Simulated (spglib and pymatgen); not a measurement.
Space group I4/mmm (No. 139); a = b = 4.2778 Å, c = 10.5239 Å, α = β = γ = 90.00°

```
atom  site  symmetry       x       y       z
----  ----  --------  ------  ------  ------
Yb      2a     4/mmm  0.0000  0.0000  0.0000
Si      4e       4mm  0.0000  0.0000  0.3919
Ag      4d      -4m2  0.0000  0.5000  0.2500
```

Q: List the strongest reflections for neutron radiation (λ = 1.5401 Å).

A: Simulated powder pattern, neutron, λ = 1.5401 Å (kinematic, ideal powder, no thermal factors, coherent scattering alone; the 30 strongest lines at most, above 1 %, up to 2θ = 90°):

```csv
2θ (°),d (Å),I/Imax (%),hkl
22.41,3.963,12,(101)
29.50,3.025,7.7,(110)
32.98,2.713,41,(103)
34.04,2.631,10,(004)
34.15,2.622,100,(112)
42.20,2.139,53,(200)
45.65,1.985,4.3,(114)
48.13,1.889,34,(105)
48.30,1.882,5.7,(211)
54.58,1.680,34,(213)
55.29,1.660,18,(204)
60.99,1.517,21,(116)
61.21,1.512,29,(220)
65.76,1.418,7.2,(107)
65.90,1.416,41,(215)
66.05,1.413,1.7,(301)
69.40,1.353,3.6,(310)
71.32,1.321,12,(303)
71.66,1.315,9.7,(008)
71.93,1.311,12,(224)
72.00,1.310,59,(312)
79.34,1.206,1.4,(118)
79.60,1.203,3.8,(314)
81.30,1.182,11,(217)
81.43,1.181,16,(305)
81.56,1.179,2.7,(321)
86.50,1.124,19,(323)
86.82,1.121,31,(208)
```

The structure is the DFT-relaxed one (GGA, GGA+U or r2SCAN) of Materials Project entry mp-10668. Analysis: spglib and pymatgen, 0.01 Å.
